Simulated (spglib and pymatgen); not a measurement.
```cif
data_PtSbSr
_chemical_formula_sum 'Sr1 Sb1 Pt1'
_space_group_name_H-M_alt 'P-6m2'
_space_group_IT_number 187
_space_group_name_Hall 'P -6 2'
_cell_length_a 4.50717
_cell_length_b 4.50717
_cell_length_c 4.63998
_cell_angle_alpha 90.000
_cell_angle_beta 90.000
_cell_angle_gamma 120.000
loop_
_atom_site_label
_atom_site_type_symbol
_atom_site_symmetry_multiplicity
_atom_site_Wyckoff_symbol
_atom_site_fract_x
_atom_site_fract_y
_atom_site_fract_z
_atom_site_occupancy
Sr1 Sr 1 a 0.00000 0.00000 0.00000 1
Sb1 Sb 1 f 0.66667 0.33333 0.50000 1
Pt1 Pt 1 d 0.33333 0.66667 0.50000 1
```

Question: What layers does a cut along (001) meet, and what is the surface unit cell?

Answer: Surface mesh 4.507 Å × 4.507 Å, angle 120.0°, area 17.59 Å². The stacking repeats (up to a lateral shift) every 4.640 Å. Layers (atoms within 0.1 Å grouped), per mesh:

```csv
layer,height (Å),atoms,gap to next (Å)
1,0.00,Sr,2.32
2,2.32,Pt Sb,2.32
```

The structure is the DFT-relaxed one (GGA, GGA+U or r2SCAN) of Materials Project entry mp-8605. Worked out with spglib and pymatgen to 0.01 Å.
